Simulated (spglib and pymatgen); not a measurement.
## Ba4Na2W2O11 structure problem

```yaml
crystal:
  lattice:
    - [8.70985, 0.00000, 0.00000]
    - [0.00000, 4.20512, 4.28927]
    - [0.00000, -4.20512, 4.28927]
  atoms:
    - { symbol: Na, position: [0.50000, 0.51610, 0.51610] }
    - { symbol: Na, position: [0.00000, 0.97850, 0.97850] }
    - { symbol: Ba, position: [0.72100, 0.02160, 0.52440] }
    - { symbol: Ba, position: [0.27900, 0.52440, 0.02160] }
    - { symbol: Ba, position: [0.27900, 0.02160, 0.52440] }
    - { symbol: Ba, position: [0.72100, 0.52440, 0.02160] }
    - { symbol: W, position: [0.00000, 0.50110, 0.50110] }
    - { symbol: W, position: [0.50000, 0.02020, 0.02020] }
    - { symbol: O, position: [0.50000, 0.24600, 0.24600] }
    - { symbol: O, position: [0.50000, 0.78940, 0.78940] }
    - { symbol: O, position: [0.50000, 0.78160, 0.24420] }
    - { symbol: O, position: [0.50000, 0.24420, 0.78160] }
    - { symbol: O, position: [0.72860, 0.02330, 0.02330] }
    - { symbol: O, position: [0.27140, 0.02330, 0.02330] }
    - { symbol: O, position: [0.22260, 0.49270, 0.49270] }
    - { symbol: O, position: [0.77740, 0.49270, 0.49270] }
    - { symbol: O, position: [0.00000, 0.71680, 0.71680] }
    - { symbol: O, position: [0.00000, 0.59730, 0.19850] }
    - { symbol: O, position: [0.00000, 0.19850, 0.59730] }
```

Q: Compute the reciprocal basis b1, b2, b3 (a_i·b_j = 2π δ_ij).

A: rows in 1/Å:
```
 0.7214   0.0000   0.0000
 0.0000   0.7471   0.7324
 0.0000  -0.7471   0.7324
```

Zone volume 0.7895 Å⁻³.

Q: Reduce the Γ-centred 4×4×4 Monkhorst–Pack mesh by symmetry and time reversal: how many points are left?

A: 21 of 64.

The structure is the DFT-relaxed one (GGA, GGA+U or r2SCAN) of Materials Project entry mp-1228581. By spglib and pymatgen, symprec 0.01 Å.
